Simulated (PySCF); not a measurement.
Gas-phase reaction: Sn2O2 + 6 Cl + 2 HO2 → 2 SnHCl3 + 2 O3

Method: PySCF energies (xtb for GFN2) plus ideal-gas RRHO corrections (1 bar). † marks an energy on the PBE0/def2-TZVP geometry and frequencies; other levels use their own. Open shells (unrestricted): Cl (multiplicity 2), HO2 (multiplicity 2); the rest are closed-shell singlets. GFN2 has no spin-polarisation term. Spin-orbit splitting is ignored; it lowers the true energy and changes the entropy of Cl. Sn: scalar-relativistic def2 core potential, no spin-orbit coupling. Sn2O2, SnHCl3: computed as isolated molecules; such fragments, hydroxides, amides, oligomers or adducts are transient or little studied in the gas. Strong static correlation: O3.

M06-2X/def2-TZVP† gives ΔH°(298 K) = -822 kJ.

### Question
What do r2SCAN/def2-TZVP†, LDA/def2-TZVP†, GFN2-xTB give?

### Answer
r2SCAN/def2-TZVP†: -926 kJ; LDA/def2-TZVP†: -1281 kJ; GFN2-xTB: -936 kJ. For scale, ΔH°(298 K) is -822 kJ at this level, -859 kJ at ωB97M-V/def2-TZVP†, and runs from -1281 to -67 kJ over the 18 levels computed.
